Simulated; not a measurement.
The pair A = PH3 (SMILES P) (first 4 atoms), B = CH4O (SMILES CO); geometry from B3LYP-D3(BJ)/def2-TZVP.
(charge 0, multiplicity 1):
```tsv
atom	x (Å)	y (Å)	z (Å)
P	-0.4211	0.0992	0.3233
H	-1.7683	0.2751	-0.0753
H	0.0439	1.2621	-0.3370
H	-0.1012	-0.7723	-0.7456
C	-0.3472	0.4585	4.3358
O	0.3181	-0.6132	3.6917
H	0.0679	1.4343	4.0557
H	-0.2096	0.3254	5.4087
H	-1.4240	0.4653	4.1269
H	0.1996	-0.5094	2.7377
```

Frozen-core correlation.

The values were computed with an electronic-structure code.

Total energies (hartree), monomers frozen at their geometry in the pair:

```
structure              PBE/def2-TZVPPD  B3LYP/def2-TZVPPD  MP2/aug-cc-pV(D+d)Z
---------------------  ---------------  -----------------  -------------------
AB                        -458.6227739       -458.9611922         -458.0463991
A in the pair's basis     -342.9839279       -343.1777950         -342.6205293
B in the pair's basis     -115.6343433       -115.7804042         -115.4220934
A                         -342.9838243       -343.1777028         -342.6195641
B                         -115.6343192       -115.7803828         -115.4216136
```

**Question.** Work out the interaction energy without and with the counterpoise correction, and the superposition error, for each level.

**Answer.** 
E(AB) − E(A) − E(B), times 627.509 kcal/mol, with the monomers in their own basis and then in the pair's basis:
- PBE/def2-TZVPPD: -2.91 uncorrected, -2.83 corrected; the monomers gain 0.08 kcal/mol from borrowed functions
- B3LYP/def2-TZVPPD: -1.95 uncorrected, -1.88 corrected; the monomers gain 0.07 kcal/mol from borrowed functions
- MP2/aug-cc-pV(D+d)Z: -3.28 uncorrected, -2.37 corrected; the monomers gain 0.91 kcal/mol from borrowed functions
